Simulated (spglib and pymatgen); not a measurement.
# Na5Nd4Si4O16F: one structure

Space group I-4 (No. 82); a = b = 11.899 Å, c = 5.479 Å, α = β = γ = 90.00°

| atom | site | symmetry | x | y | z |
|---|---|---|---|---|---|
| Na | 8g | 1 | 0.0881 | 0.3948 | 0.0170 |
| Na | 2b | -4.. | 0.0000 | 0.0000 | 0.5000 |
| Nd | 8g | 1 | 0.1172 | 0.8160 | 0.0211 |
| Si | 8g | 1 | 0.3986 | 0.2523 | 0.0092 |
| O | 8g | 1 | 0.1161 | 0.6057 | 0.0308 |
| O | 8g | 1 | 0.0459 | 0.1834 | 0.2773 |
| O | 8g | 1 | 0.4639 | 0.2839 | 0.2611 |
| O | 8g | 1 | 0.2695 | 0.2981 | 0.0530 |
| F | 2a | -4.. | 0.0000 | 0.0000 | 0.0000 |

Task: List the spots of the zero-order Laue zone for the beam along [010].

Result: one of each Friedel pair, out to 0.55 1/Å (kinematic intensities, thin crystal, no double diffraction; above 0.5 % of the strongest):

```json
[
 {"hkl": "200", "g (1/Å)": "0.168", "d (Å)": "5.950", "I (%)": "11"},
 {"hkl": "101", "g (1/Å)": "0.201", "d (Å)": "4.977", "I (%)": "9.7"},
 {"hkl": "1 0 -1", "g (1/Å)": "0.201", "d (Å)": "4.977", "I (%)": "9.7"},
 {"hkl": "301", "g (1/Å)": "0.311", "d (Å)": "3.213", "I (%)": "15"},
 {"hkl": "3 0 -1", "g (1/Å)": "0.311", "d (Å)": "3.213", "I (%)": "15"},
 {"hkl": "400", "g (1/Å)": "0.336", "d (Å)": "2.975", "I (%)": "9.5"},
 {"hkl": "002", "g (1/Å)": "0.365", "d (Å)": "2.740", "I (%)": "100"},
 {"hkl": "202", "g (1/Å)": "0.402", "d (Å)": "2.488", "I (%)": "4.0"},
 {"hkl": "2 0 -2", "g (1/Å)": "0.402", "d (Å)": "2.488", "I (%)": "4.0"},
 {"hkl": "501", "g (1/Å)": "0.458", "d (Å)": "2.183", "I (%)": "0.8"},
 {"hkl": "5 0 -1", "g (1/Å)": "0.458", "d (Å)": "2.183", "I (%)": "0.8"},
 {"hkl": "402", "g (1/Å)": "0.496", "d (Å)": "2.015", "I (%)": "14"},
 {"hkl": "4 0 -2", "g (1/Å)": "0.496", "d (Å)": "2.015", "I (%)": "14"},
 {"hkl": "600", "g (1/Å)": "0.504", "d (Å)": "1.983", "I (%)": "1.2"},
 {"hkl": "103", "g (1/Å)": "0.554", "d (Å)": "1.805", "I (%)": "4.1"},
 {"hkl": "1 0 -3", "g (1/Å)": "0.554", "d (Å)": "1.805", "I (%)": "4.1"}
]
```

Coordinates from mp-1192521 of the Materials Project (computed, not measured). (spglib and pymatgen; tolerance 0.01 Å.)
